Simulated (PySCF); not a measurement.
Constitutional and geometric isomers with formula C2H3NO2. All species are isolated molecules in the gas phase. One relaxed conformer stands for each flexible species; it need not be the lowest. Strings in code marks are SMILES.

Level of theory: PBE-D3(BJ)/def2-TZVP // PBE0-D4/def2-TZVP (PySCF). All candidates: neutral, multiplicity 1. Excitations are Tamm–Dancoff values on a coarser integration grid. The basis has no diffuse functions, so Rydberg states are missing or too high.

```
Property                Value
-------------------  --------
HOMO                 -6.16 eV
T1 excitation (TDA)   3.43 eV
LUMO                 -2.49 eV
```

Name which member has these values.
A) `O=C/N=C/O` (O–C–N–C torsion 34°, N–C–O–H torsion 2°)
B) `NC(O)=C=O`
C) `C=NC(=O)O` (C–N–C–O torsion 65°, O–C–O–H torsion 0°)
D) `N#COCO`

A, `O=C/N=C/O` (O–C–N–C torsion 34°, N–C–O–H torsion 2°). The others give `N#COCO`: -7.27 eV, 6.44 eV, -0.63 eV; `NC(O)=C=O`: -4.88 eV, 2.47 eV, -2.10 eV; `C=NC(=O)O` (C–N–C–O torsion 65°, O–C–O–H torsion 0°): -6.39 eV, 3.56 eV, -2.55 eV
